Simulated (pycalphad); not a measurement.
Source of the numbers: pycalphad with the COST 507 light-alloy database (1999); pressure 1 atm. The data set is of 1999 and partly superseded. Phase fractions are per mole of atoms.

**Question.** Give the equilibrium state of Cu-0.4192Y (wt.%) at 927 °C.

**Answer.** fcc, fraction 0.962, with <0.01 Y wt.%; liquid, fraction 0.038, with 10.6 Y wt.%.

**Question.** Give the equilibrium state of Cu-0.4192Y (wt.%) at 827 °C.

**Answer.** fcc, fraction 0.977, with <0.01 Y wt.%; CU6Y, fraction 0.023, with 17.3 Y wt.%.

Database names, with the compositions (at.%) that they take in these runs: CU6Y: Cu 85-87 Y 13-15.
